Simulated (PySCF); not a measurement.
Gas-phase reaction: (CH3)2S + 2 C3H7 (i-propyl) → S + 2 C4H10 (n-butane)

Method: PySCF energies (xtb for GFN2) plus ideal-gas RRHO corrections (1 bar). S°(298 K) at PBE0/def2-TZVP differs from the NASA 1993 table for C4H10 (n-butane) (-9 J/mol/K); whether the harmonic model or the table's entry is off was not settled. † marks an energy on the PBE0/def2-TZVP geometry and frequencies; other levels use their own. MP2 and CCSD(T) freeze the core. 6-31G* has spherical d functions here. Open shells (unrestricted): C3H7 (i-propyl) (multiplicity 2), S (multiplicity 3, electronic degeneracy 9); the rest are closed-shell singlets. GFN2 has no spin-polarisation term. Spin-orbit splitting is ignored; it lowers the true energy and changes the entropy of S. B3LYP is the form with VWN-RPA correlation. MP2 isn't extrapolated to the basis-set limit; its ΔH°(298 K) is -181.6 kJ in def2-SVP and -137.1 kJ in def2-TZVPP. CCSD(T) isn't extrapolated to the basis-set limit. The harmonic model lacks anharmonicity and excited electronic states, which grow with temperature; levels with a mode under 35 cm⁻¹ are left out. Internal rotation in (CH3)2S, C3H7 (i-propyl), C4H10 (n-butane) is treated as a harmonic vibration of one conformer, which makes the entropy rough.

| level | ΔE electronic, kJ | ΔH°(298 K), kJ | ΔS°(298 K), J/K | ΔG°(1600 K), kJ |
|---|---|---|---|---|
| B3LYP/6-31G* | -134 | -108 | -99 | 60 |
| CCSD(T)/def2-SVP† | -199 | -173 | -100 | -3 |
| GFN2-xTB | -234 | -203 | -116 | -4 |
| HF/def2-TZVP† | -151 | -125 | -100 | 45 |
| M06-2X/def2-TZVP† | -129 | -102 | -100 | 68 |
| MP2/def2-TZVPP† | -163 | -137 | -100 | 33 |
| PBE/def2-TZVP† | -88 | -62 | -100 | 108 |
| PBE0/def2-SVP† | -132 | -106 | -100 | 64 |
| ωB97M-V/def2-TZVP† | -126 | -99 | -100 | 71 |
| ωB97X-V/def2-TZVP† | -125 | -99 | -100 | 72 |
ΔH° is lowest at GFN2-xTB and highest at PBE/def2-TZVP†. No reference value is set beside these.
